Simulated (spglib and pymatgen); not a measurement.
```
Hf2Co7
1.0
    2.31552    -4.14867     0.00000
    2.31552     4.14867     0.00000
   -0.92879     0.00000    12.03334
Hf Co
4 14
Direct
  0.73980   0.73980   0.11596
  0.26020   0.26020   0.88404
  0.78994   0.78994   0.38290
  0.21006   0.21006   0.61710
  0.23646   0.73606   0.75047
  0.76354   0.26394   0.24953
  0.26394   0.76354   0.24953
  0.73606   0.23646   0.75047
  0.93908   0.60678   0.92274
  0.06092   0.39322   0.07726
  0.39322   0.06092   0.07726
  0.60678   0.93908   0.92274
  0.86583   0.53075   0.57662
  0.13417   0.46925   0.42338
  0.46925   0.13417   0.42338
  0.53075   0.86583   0.57662
  0.73597   0.73597   0.74880
  0.26403   0.26403   0.25120
```

Problem. Give the reciprocal lattice vectors (with 2π) and the volume of the Brillouin zone.

Solution. rows in 1/Å:
```
 1.3568  -0.7573   0.1047
 1.3568   0.7573   0.1047
 0.0000   0.0000   0.5221
```

Zone volume 1.073 Å⁻³.

Problem. Reduce the Γ-centred 8×8×4 Monkhorst–Pack mesh by symmetry and time reversal: how many points are left?

Solution. 78 of 256.

Structure: Materials Project mp-1205422, relaxed with DFT. (spglib and pymatgen; tolerance 0.01 Å.)
